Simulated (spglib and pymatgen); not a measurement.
BaWO4 structure problem

Consider the following.

```cif
data_Ba2O8W2
_chemical_formula_sum 'Ba2 W2 O8'
_space_group_name_H-M_alt 'P 1'
_space_group_IT_number 1
_cell_length_a 7.62845
_cell_length_b 7.62845
_cell_length_c 7.62845
_cell_angle_alpha 135.827
_cell_angle_beta 135.827
_cell_angle_gamma 64.248
loop_
_space_group_symop_operation_xyz
  'x, y, z'
loop_
_atom_site_label
_atom_site_type_symbol
_atom_site_fract_x
_atom_site_fract_y
_atom_site_fract_z
_atom_site_occupancy
Ba1 Ba 0.75000 0.25000 0.50000 1
Ba2 Ba 0.00000 0.00000 0.00000 1
W1 W 0.25508 0.75508 0.50000 1
W2 W 0.50508 0.50508 0.00000 1
O1 O 0.65541 0.54924 0.35887 1
O2 O 0.29924 0.44037 0.39383 1
O3 O 0.19037 0.29654 0.64113 1
O4 O 0.04654 0.90541 0.60617 1
O5 O 0.55963 0.95346 0.85887 1
O6 O 0.70346 0.34459 0.89383 1
O7 O 0.09459 0.70076 0.14113 1
O8 O 0.45076 0.80963 0.10617 1
```

Task: Reduce this cell to its standard setting and name the space group.

Result: Tetragonal, point group 4, Pearson symbol tI24; the primitive cell holds 12 atoms. Sites, in one of the equivalent choices of origin:

Space group I4₁ (No. 80); a = b = 5.7367 Å, c = 12.9210 Å, α = β = γ = 90.00°

```csv
atom,site,symmetry,x,y,z
Ba,4a,2..,0.0000,0.5000,0.0000
W,4a,2..,0.0000,0.0000,0.2551
O,8b,1,0.1263,0.2325,0.1729
O,8b,1,0.6263,0.2325,0.0771
```

Coordinates from mp-1300570 of the Materials Project (computed, not measured). (spglib and pymatgen; tolerance 0.01 Å.)
